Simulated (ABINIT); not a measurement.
An input for ABINIT 10.8.3 (RbCl (Fm-3m)):

```
acell 3*1.0 Angstrom
rprim 
  0.000000000000 3.289500000000 3.289500000000
  3.289500000000 0.000000000000 3.289500000000
  3.289500000000 3.289500000000 -0.000000000000
ntypat 2
znucl 37 17
natom 2
typat 1 2
xred 
  0.000000000000 0.000000000000 0.000000000000
  0.500000000000 0.500000000000 0.500000000000
pp_dirpath "pseudos"
pseudos "Rb.upf, Cl.upf"
ecut 25
ngkpt 4 4 4
nshiftk 1
shiftk 0 0 0
kptopt 1
chksymbreak 0
irdden 1
istwfk *1
nband 393
prtvol 0
optdriver 6
gwr_task "HDIAGO"
paral_kgb 0
occopt 1
indata_prefix "in"
outdata_prefix "out"
tmpdata_prefix "tmp"
```

```sh
OMP_NUM_THREADS=1 mpirun -n 4 abinit run.abi > log
```

**Question.** How long will it take on 4 MPI ranks of Intel Xeon Platinum 8259CL at 2.50GHz (Skylake/Cascade Lake), shared host, and how much memory?

It took 45 s; on shared hardware allow 22 s to 90 s. Peak host memory was 2.1 GiB.

[Paths, hosts, dates, memory and timing lines, banners, echoed tables and standing remarks are left out of the program output.]

[Logs are printed without paths, hosts, clocks, repeated set-up lines and the standing remarks that a program may print on its own settings, such as how far it seeks lower states.]

[Runs of the session that timed out or met a known fault of the program may be left out.]

[Hosts, paths, dates, database ids (printed as entryN), source tags and the programs' standing remarks are cut or masked in the printed files.]

[G0W0 gaps are taken among the corrected bands and points alone; a level outside them can change the order at an edge.]

[Where the unnamed code stands beside ABINIT at settings called matched, ABINIT's density can come from a denser mesh and the files from another edition; pairs whose starting gaps differed by over 0.03 eV were left out, so agreement reads better than it is.]
